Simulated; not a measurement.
A self-consistent single point of a (100) slab of SnSe (cut from a parent of space group no. 62; 8 atoms in the cell) with the unnamed code.

Method of the run: PBE (plane waves, PAW; the unnamed code).

```yaml
crystal:
  lattice:
    - [4.11387, 0.00000, 0.00000]
    - [0.00000, 4.68681, 0.00000]
    - [0.00000, 0.00000, 22.86659]
  atoms:
    - { symbol: Sn, position: [0.75000, 0.37655, 0.56042] }
    - { symbol: Sn, position: [0.25000, 0.62345, 0.43958] }
    - { symbol: Sn, position: [0.25000, 0.87655, 0.69388] }
    - { symbol: Sn, position: [0.75000, 0.12345, 0.30612] }
    - { symbol: Se, position: [0.25000, 0.50918, 0.32126] }
    - { symbol: Se, position: [0.75000, 0.49082, 0.67874] }
    - { symbol: Se, position: [0.75000, 0.00918, 0.42445] }
    - { symbol: Se, position: [0.25000, 0.99082, 0.57555] }
```

Reference input (self-consistent single point, DFT, PBE, plane waves, default PAW files): basis.ecutwfc = 420 eV; kpoints.mp_grid.grid = 4 3 1; hamiltonian.xc = pbe; hamiltonian.pseudopotentials = {kind: paw} (the program's default PAW files); scf.occupations.method = fermi_dirac; scf.occupations.width = 0.05 eV. This run's input differs from it in these lines:

Input for the unnamed code:
```diff
@@ -16,3 +16,3 @@
 basis:
-  ecutwfc: 420.0
+  ecutwfc: 210.0
 kpoints:
```

The program printed (abridged):

```
SCF iter   1: F=—  HF=-45957.680141 eV  |F-HF|=—  |Δ(HF+E_count)|=         —  Δρ=1.92e-2  dr2=7.56e-1  ethr=1.77e-3  ⟨swp⟩=6.7  Hψ=1602  notcnv=0
all-band conjugate gradients solve this SCF's bands
preconditioner: auto → Resta (q_TF=auto, 2.196 Å⁻¹)
SCF iter   2: F=—  HF=-45955.724528 eV  |F-HF|=—  |Δ(HF+E_count)|=    1.96e0  Δρ=7.06e-3  dr2=1.76e-1  ethr=6.30e-4  ⟨swp⟩=3.0  Hψ=959  notcnv=0  defer=18
   [... lines left out ...]
SCF iter   6: F=—  HF=-45955.530451 eV  |F-HF|=—  |Δ(HF+E_count)|=   5.18e-4  Δρ=1.70e-4  dr2=7.24e-5  ethr=1.66e-6  ⟨swp⟩=2.0  Hψ=545  notcnv=0  defer=23
SCF iter   7: F=—  HF=-45955.530649 eV  |F-HF|=—  |Δ(HF+E_count)|=   1.98e-4  Δρ=2.85e-5  dr2=2.81e-6  ethr=6.04e-8  ⟨swp⟩=2.0  Hψ=538  notcnv=0  defer=23
SCF iter   8: F=—  HF=-45955.530657 eV  |F-HF|=—  |Δ(HF+E_count)|=   8.28e-6  Δρ=6.26e-6  dr2=2.95e-7  ethr=2.34e-9  ⟨swp⟩=2.0  Hψ=646  notcnv=0  defer=23
SCF iter   9: F=-45955.530657 eV  HF=-45955.530657 eV  |F-HF|=3.23e-8  |Δ(HF+E_count)|=   3.25e-7  Δρ=1.72e-6  dr2=1.33e-8  ethr=8.33e-11  ⟨swp⟩=11.0  Hψ=1816  notcnv=0
SCF 1 converged in 9 iterations: F = -45955.530657 eV  dr2 = 1.33e-8
Free energy (F): -45955.530657 eV
Internal energy: -45955.530657 eV  (E = F + TS)
E sigma→0 (E₀):  -45955.530657 eV
Entropy (-TS):   -0.000000 eV (-0.000 meV/atom)
Fermi energy:    2.542833 eV
--- Forces (eV/Å), atoms counted from 1 ---
  atom   1  Sn     0.00000000     0.21075159    -0.30887330
  atom   2  Sn     0.00000000    -0.21075159     0.30887330
  atom   3  Sn     0.00000000     0.23712120     0.03130336
  atom   4  Sn     0.00000000    -0.23712120    -0.03130336
  atom   5  Se     0.00000000     0.21937976    -0.25674812
  atom   6  Se     0.00000000    -0.21937976     0.25674812
  atom   7  Se     0.00000000     0.25031871     0.13108483
  atom   8  Se     0.00000000    -0.25031871    -0.13108483
--- Stress (GPa, compression-positive) ---
        0.764960       0.000000       0.000000
        0.000000       0.528729       0.013355
        0.000000       0.013355       0.361971
  P = ⅓ Tr σ = 0.5519 GPa (5.519 kbar)
  The stress holds the Pulay correction. Without it, at fixed plane waves, as pw.x and ABINIT print it: P = -43.2401 GPa
```

The run converged in 9 iterations. Against the reference run the free energy goes up by 2.61 eV/atom, the largest force goes from 0.313 to 0.374 eV/Å and the gap on the mesh goes from 1.304 to 1.390 eV.

The starting cell comes from a database of computed structures (which also holds hypothetical and non-ambient phases and stackings), without a prior relaxation at this level. The slab is cut from that crystal, and its faces are unrelaxed. Its lattice was rescaled by up to half a per cent. Spin polarisation is off, though cut faces can carry moments; a gap of a slab can lie between surface states. The cutoff lies below the one recommended for these files.
